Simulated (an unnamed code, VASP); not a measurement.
## InSb: VASP beside the unnamed code

Aim: how closely do two programs agree when they are given the same cell, functional and k mesh?

Main program and level: unnamed code; plane waves, with VASP 6.6.1 beside it; zone-centre phonons at PBEsol and zone-centre phonons at RPBE.

**1. The structure**

The structure is cubic, space group F-43m (No. 216). Conventional cell: a = 6.521 Å, b = 6.521 Å, c = 6.521 Å, α = 90.00°, β = 90.00°, γ = 90.00°. Nearest to Sb lie 4 In at 2.82 Å. In has 4 Sb at 2.82 Å nearest. Farther neighbours are not listed.

**2. The unnamed code: zone-centre phonons, PBEsol**

The unnamed code runs on its default PAW (the set named soft_2) files.

Second derivatives magnify differences that forces hide, and they need a tight electronic threshold.

input.yaml

```yaml
crystal:
  lattice:
    - [0.0, 3.2607124224, 3.2607124224]
    - [3.2607124224, 0.0, 3.2607124224]
    - [3.2607124224, 3.2607124224, 0.0]
  atoms:
    - { symbol: Sb, position: [0.75, 0.75, 0.75] }
    - { symbol: In, position: [0.0, 0.0, 0.0] }
hamiltonian:
  xc: pbesol
  pseudopotentials: { kind: paw }
kpoints:
  mp_grid: { grid: [10, 10, 10] }
scf:
  occupations: { method: gaussian, width: 0.05 }
phonons:
  method: dfpt
  qpoints: [[0, 0, 0]]
```

The run is started by

```console
dft run input.yaml --threads 4 --pin off --max-ram 9216MiB --backend cpu --events-out ev --progress --plain --runs-dir out
```

Numbers of over 12 decimals in the logs are rounded to 6 here.

The program printed:

```text
zone centre: on kpoints.mp_grid the ground state, and the responses unless they are solved on pairs of k-points, stand on 102 of the mesh's 1000 k-points, reduced under 8 symmetry operations, with k and −k counted as one. Each operation leaves every solved displacement unchanged or reverses it
Engine: dft, aarch64-unknown-linux-gnu
Pseudopotentials: kind: paw
Pseudopotential: Sb, paw, valence charge 15, recommended cutoff 420 eV (normal), Sb.paw
Pseudopotential: In, paw, valence charge 13, recommended cutoff 420 eV (normal), In.paw
Functional definition: PBEsol
  exchange = pbesol_x
  correlation = pbesol_c
Crystal: 2 atoms, lattice volume = 69.337 Å³
Basis set: ecut = 420 eV, 1363 PW (Γ), exchange–correlation on 64×64×64 points (8 copies of the dense FFT grid, shifted against one another)
Bands: 18, of which v1, the nominal top of the filled ones, is band 14 counted from 1 (13 counted from 0)
Symmetry: 24 space group operations
k-points: 102 of 1000 (irreducible under 8 space group operations, time reversal used)
Non-local potential: Sb, projectors of the file, l = 0: 2, l = 1: 2, l = 2: 2, l = 3: 2
Non-local potential: In, projectors of the file, l = 0: 2, l = 1: 2, l = 2: 2, l = 3: 2
PAW form: soft (Blöchl's): semilocal exchange-correlation on the pseudo side does not see the compensation charge
PAW frozen core: Sb, regenerated for the run's functional, and the local potential with it (the file was generated under x = pbe(κ = 0.804, μ = 0.219515), c = pbe(β = 0.066725))
PAW frozen core: In, regenerated for the run's functional, and the local potential with it (the file was generated under x = pbe(κ = 0.804, μ = 0.219515), c = pbe(β = 0.066725))
PAW one-centre angular grid: Sb, 590 points (default); XC on 64 Gauss nodes
PAW one-centre angular grid: In, 590 points (default); XC on 64 Gauss nodes
Initial density: superposition of atomic densities (neutral atoms: chi_scale 0, normalization atom), corrected by the library's trained network
Initial wavefunctions: pseudopotential atomic-orbital guess
Functional: x = pbesol(κ = 0.804, μ = 0.123457), c = pbesol(β = 0.046)
SCF iter   1: F=—  HF=-11933.654417 eV  |F-HF|=—  |Δ(HF+E_count)|=         —  Δρ=3.45e-3  dr2=1.30e-2  ethr=1.77e-3  ⟨swp⟩=6.2  Hψ=9724  notcnv=0
preconditioner: auto → none  [insulator: Δε(μ)=0.414 eV  Ē_g=13.863 eV  σ=0.050 eV  W_gap=0.67  n_scr=14 (ndim 8)  ℏωp=18.9 eV  f_vac=0.116  D(μ)=0.06/eV (n_scr^D=0)  ε∞_Penn≈2.9]
SCF iter   2: F=—  HF=-11933.648553 eV  |F-HF|=—  |Δ(HF+E_count)|=   5.86e-3  Δρ=1.24e-3  dr2=8.69e-4  ethr=4.63e-5  ⟨swp⟩=2.5  Hψ=4032  notcnv=0
SCF iter   3: F=—  HF=-11933.648739 eV  |F-HF|=—  |Δ(HF+E_count)|=   1.86e-4  Δρ=4.34e-4  dr2=1.34e-4  ethr=3.10e-6  ⟨swp⟩=2.0  Hψ=2755  notcnv=0
SCF iter   4: F=—  HF=-11933.648779 eV  |F-HF|=—  |Δ(HF+E_count)|=   3.95e-5  Δρ=1.75e-4  dr2=1.57e-5  ethr=4.77e-7  ⟨swp⟩=2.0  Hψ=2755  notcnv=0
SCF iter   5: F=—  HF=-11933.648802 eV  |F-HF|=—  |Δ(HF+E_count)|=   2.28e-5  Δρ=2.13e-5  dr2=2.15e-7  ethr=5.61e-8  ⟨swp⟩=2.0  Hψ=2245  notcnv=0
SCF iter   6: F=—  HF=-11933.648802 eV  |F-HF|=—  |Δ(HF+E_count)|=   1.80e-9  Δρ=1.14e-5  dr2=5.89e-8  ethr=7.67e-10  ⟨swp⟩=2.0  Hψ=3265  notcnv=0
SCF iter   7: F=—  HF=-11933.648802 eV  |F-HF|=—  |Δ(HF+E_count)|=   2.85e-8  Δρ=4.05e-6  dr2=7.20e-9  ethr=2.10e-10  ⟨swp⟩=3.0  Hψ=3258  notcnv=0
SCF iter   8: F=—  HF=-11933.648802 eV  |F-HF|=—  |Δ(HF+E_count)|=   3.16e-9  Δρ=9.72e-7  dr2=3.95e-10  ethr=2.57e-11  ⟨swp⟩=2.0  Hψ=3133  notcnv=0
SCF iter   9: F=-11933.648802 eV  HF=-11933.648802 eV  |F-HF|=0.00e0  |Δ(HF+E_count)|=  1.98e-10  Δρ=7.52e-8  dr2=2.38e-12  ethr=1.00e-12  ⟨swp⟩=5.0  Hψ=9487  notcnv=0
SCF 1 converged in 9 iterations: F = -11933.648802 eV  dr2 = 2.38e-12
  greatest PAW one-centre occupation: 0.996 electrons in one spin orbital (limit 2), on the Sb atom at site 0 (counted from 0), in its partial waves of l = 2
DFPT response loops at Γ: preconditioner auto → Kerker (q_TF=auto, 2.346 Å⁻¹) (partly filled bands, converged f_vac=0.101); β = 1.00, the filter's whole step (`scf.mixing.beta` (0.50) is not read by the response loops under this deck's `scf.mixing.preconditioner`; to damp them name `kerker` or `kerker_dos`, under which they read `scf.mixing.beta`, and type it under 1.00, their step now; both keys bind the ground state too); Broyden in place of MSR1
SCF converged after 9 iterations
Free energy (F): -11933.648802 eV
Harris-Foulkes:  -11933.648802 eV  (|F-HF|=0.00e0)
Internal energy: -11933.648724 eV  (E = F + TS)
E sigma→0 (E₀):  -11933.648763 eV
Entropy (-TS):   -0.000077 eV (-0.039 meV/atom)
Fermi energy:    7.004982 eV
--- Per-component energies (eV) ---
  E_band       = -269.551527
  E_kinetic    = 450.956254
  E_local      = -3227.868306  (includes V_loc(G=0)·N_el)
  E_nonlocal   = 732.987201
  E_hartree    = 1384.676547
  E_xc         = -350.581113
  E_vxc        = -196.059276  (∫ρ·V_xc dr)
  E_paw        = -8584.745424  (= ΣΔE_a)
  E_vpaw       = -798.920449  (= ΣTr[D̂ρ^β])
  E_aug_tail   = 0.000023  (compensation charges beyond the density's cutoff)
  E_ewald      = -2339.641666
  E_core_change = 0.567760  (= ΣΔE_core)
  E_smearing   = -0.000077  (= −TS)
  E_closure    = 0.000000  (closes the sum)
  Σ components = -11933.648802   (vs F -11933.648802, Δ=0.00e0)
--- Band table (eV; the first three rows and the last of 102) ---
  k-point 0: bands = [... 10 lower, -3.6391, 6.6096, 6.9897, 6.9897, 6.9897, 9.9368, 9.9368, 9.9368]
  k-point 1: bands = [... 10 lower, -3.5503, 5.4362, 6.8539, 6.8539, 7.7237, 10.1182, 10.1270, 10.1270]
  k-point 2: bands = [... 10 lower, -3.2945, 4.0368, 6.5609, 6.5609, 7.8470, 10.5072, 10.5072, 10.9798]
  k-point 101: bands = [... 10 lower, -1.7038, 1.2364, 4.2381, 4.3567, 10.0294, 10.1724, 11.9514, 12.3058]
--- Phonons (Γ-DFPT): 2 representative perturbations + reference, on 102 of 1000 k-points (Σ response iterations 6) ---
  k mesh reduced under 8 symmetry operations, with k and −k counted as one. Each operation leaves every solved displacement unchanged or reverses it
  ASR residual: 6.306e-5 → 0.000e0 eV/Å²; symmetrization residual: 1.051e-5 eV/Å²
  ASR residual per site (eV/Å²): 4.78e-5 6.31e-5
  Γ frequencies (cm⁻¹): 0.00 0.00 0.00 171.48 171.48 171.48
  non-analytic LO–TO correction: not included (Born effective charges unavailable; polar crystals: no LO–TO splitting at Γ)
--- Phonons (arbitrary-q DFPT): 1 explicit q-point ---
  q = [0, 0, 0] (of the zone-centre solve; hermiticity 3.29e-6, symmetrization 4.32e-13): -0.00 -0.00 0.00 171.48 171.48 171.48
  sum rule: each row above includes the acoustic sum rule's correction from the zone centre's row sums; it moved no ω² by more than (0.39 cm⁻¹)²
```

The job ended after 9.7 s (4 threads of Arm Neoverse V2, shared host; peak memory 0.71 GiB; 36 s of CPU time).

In the SCF lines HF is the Harris–Foulkes energy and dr2 the Hartree energy of the density residual, in eV; the loop may stop once dr2 is under the threshold and the program's other checks hold. Hψ counts applications of the Hamiltonian.

**3. VASP: zone-centre phonons, PBEsol**

The same cell, functional, mesh and smearing now go to VASP, with its own data sets and cutoff.

Lines of VASP's logs that name or quote its potential files are left out.

INCAR

```
SYSTEM = InSb
PREC = Accurate
ENCUT = 450
EDIFF = 1E-08
NELM = 100
ISMEAR = 0
SIGMA = 0.05
LREAL = .FALSE.
ALGO = Normal
GGA = PS
NBANDS = 15
LORBIT = 11
LWAVE = .FALSE.
LCHARG = .FALSE.
KPAR = 8
IBRION = 8
ISIF = 2
```

POSCAR

```
InSb
1.0
    0.0000000000      3.2607124224      3.2607124224
    3.2607124224      0.0000000000      3.2607124224
    3.2607124224      3.2607124224      0.0000000000
Sb In
1 1
Direct
    0.7500000000      0.7500000000      0.7500000000
    0.0000000000      0.0000000000      0.0000000000
```

KPOINTS

```
Automatic mesh
0
Gamma
10 10 10
0 0 0
```

Potentials, in the order of the species: Sb and In_d (PBE family, release 64).

The run is started by

```console
mpirun -np 8 vasp_std
```

The program printed:

```text
[banner, memory and clock lines left out]
running    8 mpi-ranks, on    1 nodes
 distrk:  each k-point on    1 cores,    8 groups
 distr:  one band on    1 cores,    1 groups

 POSCAR found type information on POSCAR SbIn
 POSCAR found :  2 types and       2 ions
|                                                                             |
|           W    W    AA    RRRRR   N    N  II  N    N   GGGG   !!!           |
|           W    W   A  A   R    R  NN   N  II  NN   N  G    G  !!!           |
|           W    W  A    A  R    R  N N  N  II  N N  N  G       !!!           |
|           W WW W  AAAAAA  RRRRR   N  N N  II  N  N N  G  GGG   !            |
|           WW  WW  A    A  R   R   N   NN  II  N   NN  G    G                |
|           W    W  A    A  R    R  N    N  II  N    N   GGGG   !!!           |
|                                                                             |
|     For optimal performance we recommend to set                             |
|       NCORE = 2 up to number-of-cores-per-socket                            |
|     NCORE specifies how many cores store one orbital (NPAR=cpu/NCORE).      |
|     This setting can greatly improve the performance of VASP for DFT.       |
|     The default, NCORE=1 might be grossly inefficient on modern             |
|     multi-core architectures or massively parallel machines. Do your        |
|     Unfortunately you need to use the default for GW and RPA                |
|     calculations (for HF NCORE is supported but not extensively tested      |
|     yet).                                                                   |
|                                                                             |

|                                                                             |
|               ----> ADVICE to this user running VASP <----                  |
|                                                                             |
|     You enforced a specific xc type in the INCAR file but a different       |
|     [... a line on the potential file left out ...]
|     I HOPE YOU KNOW WHAT YOU ARE DOING!                                     |
|                                                                             |

 LDA part: xc-table for (Slater+PW92), standard interpolation
 POSCAR, INCAR and KPOINTS ok, starting setup
 FFT: planning ... GRIDC
 FFT: planning ... GRID_SOFT
 FFT: planning ... GRID
 WAVECAR not read
 entering main loop
       N       E                     dE             d eps       ncg     rms          rms(c)
DAV:   1     0.109333609547E+03    0.10933E+03   -0.73868E+03  1410   0.108E+03
DAV:   2    -0.722392764877E+00   -0.11006E+03   -0.10687E+03  1515   0.276E+02
DAV:   3    -0.764049709051E+01   -0.69181E+01   -0.68820E+01  1788   0.748E+01
DAV:   4    -0.783137589927E+01   -0.19088E+00   -0.19082E+00  1803   0.145E+01
DAV:   5    -0.784081881781E+01   -0.94429E-02   -0.94428E-02  2117   0.257E+00    0.393E+00
DAV:   6    -0.772150680068E+01    0.11931E+00   -0.18193E-01  2015   0.721E+00    0.223E+00
DAV:   7    -0.769936526137E+01    0.22142E-01   -0.66901E-02  1938   0.279E+00    0.600E-01
DAV:   8    -0.769860234203E+01    0.76292E-03   -0.75636E-03  1861   0.105E+00    0.246E-01
DAV:   9    -0.769900164163E+01   -0.39930E-03   -0.77863E-04  1634   0.258E-01    0.755E-02
DAV:  10    -0.769898872185E+01    0.12920E-04   -0.41142E-05  1913   0.466E-02    0.348E-02
DAV:  11    -0.769900961228E+01   -0.20890E-04   -0.35416E-05  1592   0.504E-02    0.218E-02
DAV:  12    -0.769901023747E+01   -0.62519E-06   -0.12408E-06  1754   0.927E-03    0.582E-03
DAV:  13    -0.769901018593E+01    0.51538E-07   -0.57332E-07  1655   0.580E-03    0.349E-03
DAV:  14    -0.769901010709E+01    0.78841E-07   -0.48149E-08  1919   0.124E-03    0.900E-04
DAV:  15    -0.769901010625E+01    0.84265E-09   -0.64126E-09  1293   0.537E-04
   1 F= -.76990101E+01 E0= -.76989715E+01  d E =-.771732E-04
 Linear response reoptimize wavefunctions to high precision
DAV:   1    -0.769901014502E+01   -0.38773E-07   -0.10245E-09  1377   0.320E-04
DAV:   2    -0.769901014505E+01   -0.24784E-10   -0.17448E-10   992   0.123E-04
 Linear response DOF=           2
 Linear response progress:
  Degree of freedom:   1/  2
       N       E                     dE             d eps       ncg     rms          rms(c)
RMM:   1    -0.282202681618E-01   -0.28220E-01    0.31275E-02  9424   0.142E+00
RMM:   2    -0.265916197692E-01    0.16286E-02   -0.11713E-04  8482   0.510E-01    0.818E-02
RMM:   3    -0.269323306265E-01   -0.34071E-03   -0.95303E-04  9442   0.169E-01    0.377E-02
RMM:   4    -0.270011844829E-01   -0.68854E-04   -0.81074E-05  9633   0.609E-02    0.102E-02
RMM:   5    -0.270259112878E-01   -0.24727E-04   -0.12328E-05  9571   0.248E-02    0.474E-03
RMM:   6    -0.270209026912E-01    0.50086E-05   -0.11053E-06  9560   0.711E-03    0.150E-03
RMM:   7    -0.270184603302E-01    0.24424E-05    0.12954E-08  9890   0.269E-03    0.645E-04
RMM:   8    -0.270187558422E-01   -0.29551E-06   -0.22556E-10  9964   0.936E-04    0.348E-04
RMM:   9    -0.270191370936E-01   -0.38125E-06    0.10651E-08  9920   0.424E-04    0.573E-05
RMM:  10    -0.270191147677E-01    0.22326E-07   -0.50881E-09 10639   0.161E-04    0.589E-05
RMM:  11    -0.270191230978E-01   -0.83301E-08   -0.10145E-08 10860   0.656E-05    0.372E-05
 first order change of Fermi-energy   0.33784E-03
 force on displaced ion       1 direction 1 :  -6.437  -0.000  -0.000
 Linear response progress:
  Degree of freedom:   2/  2
       N       E                     dE             d eps       ncg     rms          rms(c)
RMM:   1    -0.234906928628E+00   -0.23491E+00   -0.12643E-01  6903   0.462E+00
RMM:   2    -0.237191088566E+00   -0.22842E-02   -0.10943E-02  8659   0.933E-01    0.688E-02
RMM:   3    -0.237110314511E+00    0.80774E-04   -0.12799E-03  9449   0.292E-01    0.338E-02
RMM:   4    -0.236935809825E+00    0.17450E-03   -0.13086E-04  9734   0.925E-02    0.178E-02
RMM:   5    -0.236872951850E+00    0.62858E-04   -0.33043E-05 10142   0.368E-02    0.557E-03
RMM:   6    -0.236869340983E+00    0.36109E-05   -0.20023E-05 10180   0.115E-02    0.193E-03
RMM:   7    -0.236875435633E+00   -0.60947E-05   -0.78916E-06 10028   0.373E-03    0.586E-04
RMM:   8    -0.236872539699E+00    0.28959E-05   -0.14892E-06 10331   0.153E-03    0.359E-04
RMM:   9    -0.236872445495E+00    0.94204E-07   -0.54444E-06 10550   0.626E-04    0.150E-04
RMM:  10    -0.236871972979E+00    0.47252E-06   -0.22666E-06 10330   0.284E-04    0.193E-05
RMM:  11    -0.236872162057E+00   -0.18908E-06   -0.26412E-06 10854   0.139E-04    0.276E-05
RMM:  12    -0.236872022494E+00    0.13956E-06   -0.90632E-07 10984   0.710E-05    0.157E-05
RMM:  13    -0.236872041049E+00   -0.18556E-07   -0.90332E-07 10875   0.382E-05    0.110E-05
RMM:  14    -0.236871966901E+00    0.74149E-07   -0.21592E-07 10173   0.231E-05    0.167E-06
RMM:  15    -0.236871972539E+00   -0.56383E-08   -0.24422E-07  9152   0.150E-05    0.200E-06
RMM:  16    -0.236871950045E+00    0.22494E-07   -0.18210E-08  8130   0.108E-05    0.110E-06
RMM:  17    -0.236871949268E+00    0.77726E-09   -0.30086E-08  7762   0.845E-06    0.472E-07
 first order change of Fermi-energy  -0.76702E-04
 force on displaced ion       2 direction 1 :  -6.478  -0.000  -0.000
 Linear response finished
```

From OUTCAR (step 3):

```text
ion  position               nearest neighbor table
   1  0.750  0.750  0.750-   2 2.82   2 2.82   2 2.82   2 2.82
   2  0.000  0.000  0.000-   1 2.82   1 2.82   1 2.82   1 2.82

  LATTYP: Found a face centered cubic cell.
 ALAT       =     6.5214248448

 Subroutine GETGRP returns: Found 24 space group operations
 (whereof 24 operations were pure point group operations)

The static configuration has the point symmetry T_d .

 Found     47 irreducible k-points:

   k-points           NKPTS =     47   k-points in BZ     NKDIM =     47   number of bands    NBANDS=     15

   dimension x,y,z NGX =    32 NGY =   32 NGZ =   32
   dimension x,y,z NGXF=    64 NGYF=   64 NGZF=   64

   ENCUT  =  450.0 eV  33.07 Ry    5.75 a.u.   7.98  7.98  7.98*2*pi/ulx,y,z

   NELECT =      18.0000    total number of electrons

 k-points in reciprocal lattice and weights: Automatic mesh
   0.00000000  0.00000000  0.00000000       0.001
   0.10000000  0.00000000  0.00000000       0.008
   0.20000000  0.00000000  0.00000000       0.008
   0.30000000  0.00000000  0.00000000       0.008
   0.40000000  0.00000000  0.00000000       0.008
   0.50000000  0.00000000  0.00000000       0.004
   0.10000000  0.10000000  0.00000000       0.006
   0.20000000  0.10000000  0.00000000       0.024
   0.30000000  0.10000000  0.00000000       0.024
[...]
-0.30000000  0.40000000  0.20000000       0.024
  -0.30000000  0.50000000  0.20000000       0.012

 average (electrostatic) potential at core
       1 -87.2717       2 -96.2790

  Total        0.0002620      0.0002620      0.0002620      0.0000000      0.0000000     -0.0000000
  in kB        0.0060537      0.0060537      0.0060537      0.0000000      0.0000000     -0.0000000
  external PRESSURE =       0.0060537 kB  Pullay stress =       0.0000000 kB

  energy-cutoff  :      450.00
  volume of cell :       69.34
      direct lattice vectors                 reciprocal lattice vectors
     0.000000000  3.260712422  3.260712422    -0.153340723  0.153340723  0.153340723
     3.260712422  0.000000000  3.260712422     0.153340723 -0.153340723  0.153340723
     3.260712422  3.260712422  0.000000000     0.153340723  0.153340723 -0.153340723

 POSITION                                       TOTAL-FORCE (eV/Angst)
 -----------------------------------------------------------------------------------
      4.89107      4.89107      4.89107        -0.000000     -0.000000     -0.000000
      0.00000      0.00000      0.00000         0.000000      0.000000      0.000000
 -----------------------------------------------------------------------------------
    total drift:                                0.000000      0.000000      0.000000

 Eigenvectors and eigenvalues of the dynamical matrix
 ----------------------------------------------------

   1 f  =    5.168214 THz    32.472848 2PiTHz  172.393074 cm-1    21.374007 meV
             X         Y         Z           dx          dy          dz
      4.891069  4.891069  4.891069     0.000000    0.695514    0.000000
      0.000000  0.000000  0.000000     0.000000   -0.718512    0.000000

   2 f  =    5.168214 THz    32.472848 2PiTHz  172.393074 cm-1    21.374007 meV
             X         Y         Z           dx          dy          dz
      4.891069  4.891069  4.891069    -0.695514    0.000000    0.000000
      0.000000  0.000000  0.000000     0.718512    0.000000    0.000000

   3 f  =    5.168214 THz    32.472848 2PiTHz  172.393074 cm-1    21.374007 meV
             X         Y         Z           dx          dy          dz
      4.891069  4.891069  4.891069     0.000000    0.000000   -0.695514
      0.000000  0.000000  0.000000     0.000000    0.000000    0.718512

   4 f/i=    0.008342 THz     0.052413 2PiTHz    0.278255 cm-1     0.034499 meV
             X         Y         Z           dx          dy          dz
      4.891069  4.891069  4.891069     0.718512    0.000000    0.000000
      0.000000  0.000000  0.000000     0.695514    0.000000    0.000000

   5 f/i=    0.008342 THz     0.052413 2PiTHz    0.278255 cm-1     0.034499 meV
             X         Y         Z           dx          dy          dz
      4.891069  4.891069  4.891069     0.000000   -0.718512    0.000000
      0.000000  0.000000  0.000000     0.000000   -0.695514    0.000000

   6 f/i=    0.008342 THz     0.052413 2PiTHz    0.278255 cm-1     0.034499 meV
             X         Y         Z           dx          dy          dz
      4.891069  4.891069  4.891069     0.000000    0.000000    0.718512
      0.000000  0.000000  0.000000     0.000000    0.000000    0.695514

 ELASTIC MODULI CONTR FROM IONIC RELAXATION (kBar)
 Direction    XX          YY          ZZ          XY          YZ          ZX
 --------------------------------------------------------------------------------
 XX          -0.0000     -0.0000      0.0000     -0.0000      0.0000      0.0000
 YY          -0.0000     -0.0000     -0.0000     -0.0000     -0.0000      0.0000
 ZZ           0.0000     -0.0000     -0.0000      0.0000     -0.0000      0.0000
 XY          -0.0000     -0.0000      0.0000   -172.1229      0.0000      0.0000
 YZ           0.0000     -0.0000     -0.0000      0.0000   -172.1229      0.0000
 ZX           0.0000      0.0000      0.0000      0.0000      0.0000   -172.1229
 --------------------------------------------------------------------------------
```

(Continued in part 2 of 2.)

[Lines on the potential files, build, host, timing and source positions are cut from VASP's logs without a mark.]

[Logs are printed without paths, hosts, clocks, repeated set-up lines and the standing remarks that a program may print on its own settings, such as how far it seeks lower states.]

[Hosts, paths, dates, database ids (printed as entryN), source tags and the programs' standing remarks are cut or masked in the printed files.]
